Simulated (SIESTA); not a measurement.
## A self-consistent single point of CaF₂ (R3m, 3 atoms in the cell) with SIESTA

Computed with GGA PBE, numerical atomic orbitals DZP, PseudoDojo PBE standard norm-conserving potentials (rewritten from UPF to PSML) run with SIESTA.

The input file:

```
SystemName  CaF2
SystemLabel CaF2

NumberOfAtoms                3
NumberOfSpecies              2
%block ChemicalSpeciesLabel
  1 20 Ca
  2 9 F
%endblock ChemicalSpeciesLabel
LatticeConstant              1.0 Ang
%block LatticeVectors
     1.440739000    0.831811000    5.578329000
    -1.440739000    0.831811000    5.578329000
     0.000000000   -1.663623000    5.578329000
%endblock LatticeVectors
AtomicCoordinatesFormat      Fractional
%block AtomicCoordinatesAndAtomicSpecies
     0.000000000    0.000000000    0.000000000  1
     0.752300000    0.752300000    0.752300000  2
     0.581000000    0.581000000    0.581000000  2
%endblock AtomicCoordinatesAndAtomicSpecies

XC.functional                GGA
XC.authors                   PBE
PAO.BasisSize                DZP
PAO.EnergyShift              0.01 Ry
MeshCutoff                   400 Ry
%block kgrid.MonkhorstPack
    7   0   0  0.0
    0   7   0  0.0
    0   0   7  0.0
%endblock kgrid.MonkhorstPack
OccupationFunction           MP
OccupationMPOrder            1
ElectronicTemperature        2320.9 K

MaxSCFIterations             150
SCF.Mixer.Method             Pulay
SCF.Mixer.Weight             0.2
SCF.Mixer.History            6
SCF.DM.Tolerance             1.0E-05
Diag.ParallelOverK           true
WriteForces                  true
Charge.Mulliken              end
```

Output (repeated stretches shortened):

```
reinit: Reading from file input.fdf

reinit: System Name: CaF2
reinit: System Label: CaF2

coor:   Atomic-coordinates input format  =     Fractional

siesta: Atomic coordinates (Bohr) and species
siesta:      0.00000   0.00000   0.00000  1        1
siesta:      0.00000  -0.00000  23.79114  2        2
siesta:      0.00000  -0.00000  18.37386  2        3

siesta: System type = bulk

initatomlists: Number of atoms, orbitals, and projectors:      3    35    44

siesta: ******************** Simulation parameters ****************************
redata: Spin configuration                          = none
redata: Time-Reversal Symmetry                      = T
redata: Number of Atomic Species                    =        2
redata: Mesh Cutoff                                 =   400.0000 Ry
redata: Net charge of the system                    =     0.0000 |e|
redata: Min. number of SCF Iter                     =        0
redata: Max. number of SCF Iter                     =      150
redata: SCF convergence failure will abort job
redata: SCF mix quantity                            = Hamiltonian
redata: Mix DM or H after convergence               =   F
redata: Recompute H after scf cycle                 =   F
redata: Mix DM in first SCF step                    =   T
redata: No kicks to SCF
redata: DM Mixing Weight for Kicks                  =     0.5000
redata: Require Harris convergence for SCF          =   F
redata: Harris energy tolerance for SCF             =     0.000100 eV
redata: Require DM convergence for SCF              =   T
redata: DM tolerance for SCF                        =     0.000010
redata: Require EDM convergence for SCF             =   F
redata: EDM tolerance for SCF                       =     0.001000 eV
redata: Require H convergence for SCF               =   T
redata: Hamiltonian tolerance for SCF               =     0.001000 eV
redata: Require (free) Energy convergence for SCF   =   F
   [... lines left out ...]
diag: Used triangular part                          = Lower
diag: Absolute tolerance                            =  0.100E-15
diag: Orthogonalization factor                      =  0.100E-05
diag: Memory factor                                 =  1.0000

superc: Internal auxiliary supercell:     9 x     9 x     9  =     729
superc: Number of atoms, orbitals, and projectors:   2187  25515  32076

                        Single-point calculation

superc: Internal auxiliary supercell:     9 x     9 x     9  =     729
superc: Number of atoms, orbitals, and projectors:   2187  25515  32076

outcell: Unit cell vectors (Ang):
        1.440739    0.831811    5.578329
       -1.440739    0.831811    5.578329
        0.000000   -1.663623    5.578329

outcell: Cell vector modules (Ang)   :    5.821116    5.821116    5.821116
outcell: Cell angles (23,13,12) (deg):     28.6595     28.6595     28.6595
outcell: Cell volume (Ang**3)        :     40.1112
new_DM -- step:     1
Initializing Density Matrix...

Attempting to read DM from file... Failed...
DM filled with atomic data:

InitMesh: MESH = 72 x 72 x 72 = 373248
InitMesh: Mesh cutoff (required, used) =   400.000   460.425 Ry

stepf: Methfessel-Paxton step function
       Using Hermite-Gauss polynomials of order  1
        iscf     Eharris(eV)        E_KS(eV)     FreeEng(eV)     dDmax    Ef(eV) dHmax(eV)
   scf:    1    -2380.809646    -2393.445171    -2393.445171  1.277023 -8.123934  6.025072
   scf:    2    -2395.299604    -2394.456409    -2394.456286  0.136105 -3.194196  3.939710
   scf:    3    -2395.091509    -2394.912634    -2394.912634  0.152597 -5.197849  0.935102
   scf:    4    -2394.927455    -2394.925707    -2394.925707  0.051944 -5.680361  0.352069
   scf:    5    -2394.914416    -2394.925754    -2394.925754  0.032990 -5.956363  0.318711
   scf:    6    -2394.931491    -2394.930616    -2394.930616  0.018994 -5.836210  0.054036
   scf:    7    -2394.930732    -2394.930678    -2394.930678  0.000833 -5.840555  0.040282
   scf:    8    -2394.930772    -2394.930745    -2394.930745  0.001959 -5.852371  0.000162
   scf:    9    -2394.930745    -2394.930745    -2394.930745  0.000011 -5.852386  0.000022
   scf:   10    -2394.930745    -2394.930745    -2394.930745  0.000002 -5.852398  0.000012
SCF Convergence by DM+H criterion
max |DM_out - DM_in|         :     0.0000017537
max |H_out - H_in|      (eV) :     0.0000117510
SCF cycle converged after 10 iterations

Using DM_out to compute the final energy and forces

siesta: E_KS(eV) =            -2394.9307

siesta: E_KS - E_eggbox =     -2394.9307

siesta: Atomic forces (eV/Ang):
     1    0.000000   -0.000004   -0.027797
     2    0.000000    0.000003   -1.554853
     3    0.000000    0.000002    1.586197
   Tot    0.000000    0.000000    0.003546
   Max    1.586197
   Res    0.740447    sqrt( Sum f_i^2 / 3N )
   Max    1.586197    constrained

Stress tensor Voigt[x,y,z,yz,xz,xy] (kbar):     -473.94     -473.94      209.88       -0.00        0.00       -0.00
(Free)E + p*V (eV/cell)    -2388.7721
Target enthalpy (eV/cell)    -2394.9307

siesta: Program's energy decomposition (eV):
siesta: Ebs     =      -521.814656
siesta: Eions   =      3848.061641
siesta: Ena     =       740.360776
siesta: Ekin    =      1260.444271
siesta: Enl     =       -52.545636
siesta: Eso     =         0.000000
siesta: Edftu   =         0.000000
siesta: DEna    =        10.811998
siesta: DUscf   =         1.346488
siesta: DUext   =         0.000000
siesta: Ex      =      -476.787858
siesta: Ec      =       -30.499144
siesta: Exc     =      -507.287002
siesta: Eharris =     -2394.930745
siesta: Etot    =     -2394.930745
siesta: FreeEng =     -2394.930745

siesta: Atomic forces (eV/Ang):
siesta:      1    0.000000   -0.000004   -0.027797
siesta:      2    0.000000    0.000003   -1.554853
siesta:      3    0.000000    0.000002    1.586197
siesta: ----------------------------------------
siesta:    Tot    0.000000    0.000000    0.003546

siesta: Stress tensor (static) (eV/Ang**3):
siesta:    -0.295808   -0.000000    0.000000
siesta:    -0.000000   -0.295808   -0.000000
siesta:     0.000000   -0.000000    0.130996

siesta: Cell volume =         40.111188 Ang**3

siesta: Pressure (static):
siesta:                Solid            Molecule  Units
siesta:           0.00167226          0.00205050  Ry/Bohr**3
siesta:           0.15353998          0.18826784  eV/Ang**3
siesta:         245.99816627        301.63833847  kBar

mulliken: Atomic and Orbital Populations:

Species: Ca
Atom  Qatom  Qorb
               3s      4s      4s      3py     3pz     3px     4py     4pz
               4px
   1  8.855   1.934   0.055   0.284   1.972   1.990   1.972   0.216   0.216
              0.216

Species: F
Atom  Qatom  Qorb
               2s      2s      2py     2pz     2px     2py     2pz     2px
               3Pdxy   3Pdyz   3Pdz2   3Pdxz   3Pdx2-y2
   2  7.571   1.904  -0.019   2.160   2.207   2.160  -0.268  -0.323  -0.268
              0.002   0.005   0.005   0.005   0.002
   3  7.574   1.898  -0.015   2.162   2.226   2.162  -0.270  -0.337  -0.270
              0.002   0.004   0.005   0.004   0.002

mulliken: Qtot =       24.000

Mulliken Atomic Populations:
Atom #   charge [q] valence [e]  Species
     1     1.145243    8.854757  Ca
     2    -0.571031    7.571031  F
     3    -0.574212    7.574212  F
 Total    -0.000000
```

The run converged in 10 iterations.

The starting cell was generated: these elements placed on a structure prototype, without a prior relaxation; it need not be a known phase or ordering of this composition. Values carry the incompleteness of an atom-centred basis. With a pressure of about 25 GPa the cell is away from its equilibrium volume at this level. Forces in this geometry exceed 1 eV/Å.

Cost on one core of a shared machine: roughly 80 s.
